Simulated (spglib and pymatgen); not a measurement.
## LaCuS2 in P2₁/c

Space group P2₁/c (No. 14); a = 6.593 Å, b = 7.299 Å, c = 6.939 Å, α = γ = 90.00°, β = 97.93°

```json
[
 {"atom": "La", "site": "4e", "symmetry": "1", "x": "0.1887", "y": "0.4469", "z": "0.3001"},
 {"atom": "Cu", "site": "4e", "symmetry": "1", "x": "0.5695", "y": "0.3359", "z": "0.0464"},
 {"atom": "S", "site": "4e", "symmetry": "1", "x": "0.9067", "y": "0.2740", "z": "0.0010"},
 {"atom": "S", "site": "4e", "symmetry": "1", "x": "0.4135", "y": "0.1162", "z": "0.2240"}
]
```

Generate every atomic position in the conventional cell.

16 atoms, in fractional coordinates:

```json
[
 {"atom": "La", "x": "0.1887", "y": "0.0531", "z": "0.8001"},
 {"atom": "La", "x": "0.1887", "y": "0.4469", "z": "0.3001"},
 {"atom": "La", "x": "0.8113", "y": "0.5531", "z": "0.6999"},
 {"atom": "La", "x": "0.8113", "y": "0.9469", "z": "0.1999"},
 {"atom": "Cu", "x": "0.4305", "y": "0.6641", "z": "0.9536"},
 {"atom": "Cu", "x": "0.4305", "y": "0.8359", "z": "0.4536"},
 {"atom": "Cu", "x": "0.5695", "y": "0.1641", "z": "0.5464"},
 {"atom": "Cu", "x": "0.5695", "y": "0.3359", "z": "0.0464"},
 {"atom": "S", "x": "0.0933", "y": "0.7260", "z": "0.9990"},
 {"atom": "S", "x": "0.0933", "y": "0.7740", "z": "0.4990"},
 {"atom": "S", "x": "0.9067", "y": "0.2260", "z": "0.5010"},
 {"atom": "S", "x": "0.9067", "y": "0.2740", "z": "0.0010"},
 {"atom": "S", "x": "0.4135", "y": "0.1162", "z": "0.2240"},
 {"atom": "S", "x": "0.4135", "y": "0.3838", "z": "0.7240"},
 {"atom": "S", "x": "0.5865", "y": "0.6162", "z": "0.2760"},
 {"atom": "S", "x": "0.5865", "y": "0.8838", "z": "0.7760"}
]
```

The structure is the DFT-relaxed one (GGA, GGA+U or r2SCAN) of Materials Project entry mp-4841. Analysis: spglib and pymatgen, 0.01 Å.
